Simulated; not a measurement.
Habitual settings against a tight run: Te3Pt2 (P1, 10 atoms in the cell)

Self-consistent single point.

```
Te3Pt2
1.0
    3.47896    -2.00877     0.00000
    3.47896     2.00877     0.00000
   -2.33707     0.00000    17.76214
Te Pt
6 4
Direct
  0.24074   0.24058   0.73285
  0.76010   0.75041   0.26675
  0.94883   0.96881   0.88911
  0.03538   0.04027   0.10994
  0.85685   0.85924   0.57800
  0.14342   0.14550   0.42188
  0.55135   0.55191   0.65536
  0.45660   0.44112   0.34570
  0.34695   0.34722   0.04116
  0.65977   0.65493   0.95924
```

Method of the run: LDA (PW92), PAW files made with PBE (plane waves).

Base settings: basis.ecutwfc = 30.9 Ry; kpoints.mp_grid.grid = 5 5 1; hamiltonian.xc = lda; hamiltonian.pseudopotentials = {kind: paw} (the program's default PAW files); scf.occupations.method = cold; scf.occupations.width = 0.0037 Ry.

Tight run (finer mesh or higher cutoff; not a proven limit): basis.ecutwfc: 30.9 Ry → 43.4 Ry; kpoints.mp_grid.grid: 5 5 1 → 7 7 2; scf.convergence.dr2_threshold: default (1e-07 eV) → 1e-09 eV. It gave Fermi level (on the code's own zero) 12.83 eV; pressure -4.67 GPa; largest force (vector length) 0.537 eV/Å.

Quick runs, as changes from the base:
- A: the base itself
- B: basis.ecutwfc: 30.9 Ry → 24.6 Ry; kpoints.mp_grid.grid: 5 5 1 → 2 2 2; scf.occupations.method: cold → methfessel_paxton; scf.occupations.width: 0.0037 Ry → 0.01 Ry; kpoints.mp_grid.shift: default → 0.5 0.5 0.5
- C: basis.ecutwfc: 30.9 Ry → 21.7 Ry; kpoints.mp_grid.grid: 5 5 1 → 4 4 4; scf.convergence.dr2_threshold: default (1e-07 eV) → 0.0001 eV
- D: basis.ecutwfc: 30.9 Ry → 15.4 Ry; kpoints.mp_grid.grid: 5 5 1 → 4 4 4; hamiltonian.xc: lda → pbesol; scf.occupations.method: cold → fermi_dirac; scf.occupations.width: 0.0037 Ry → 0.0147 Ry; kpoints.mp_grid.shift: default → 0.5 0.5 0.5 [PBEsol]

Energies are extrapolated to zero smearing width, which holds to low order in the width alone.

Dashes: time of B, under 30 s; energy of D, another energy zero.

† marks runs with another functional, U, potentials or spin treatment: their distance from the tight run is not a convergence error alone.

The count of work is k-points × plane waves × bands × iterations; it is no time. Core times come from one kind of shared machine and are given to one figure; runs under 30 s give none.

Pressures in the table are the program's without its Pulay estimate, at a fixed set of plane waves; the tight run's value above holds the estimate.

The starting cell comes from a database of computed structures (which also holds hypothetical and non-ambient phases and stackings), without a prior relaxation at this level. Its atoms were displaced at random from the sites of space group no. 12. Spin polarisation is off. In the base run, with a pressure of about -5 GPa the cell is away from its equilibrium volume at this level. Without a gap this mesh is coarse (it stands for a supercell whose shortest vector is 18 Å).

| run | energy less tight (meV/atom) | pressure less tight (GPa) | largest miss in a force vector (eV/Å) | count of work / tight | core time / tight (rough) |
|---|---|---|---|---|---|
| A | 0.5 | -0.03 | 0.137 | 0.15 | 0.2 |
| B | 43.6 | -0.63 | 1.200 | 0.036 | – |
| C | 109.4 | -6.97 | 0.253 | 0.18 | 0.3 |
| D† | – | -187.42 | 0.763 | 0.099 | 0.2 |

Among the runs at the tight run's level, the energy misses run from 0.5 to 109.4 meV/atom.

Left out of this page: 2 runs of the series outside the window shown, repeating another row's setting, or not comparable.

Keys are those of the program.
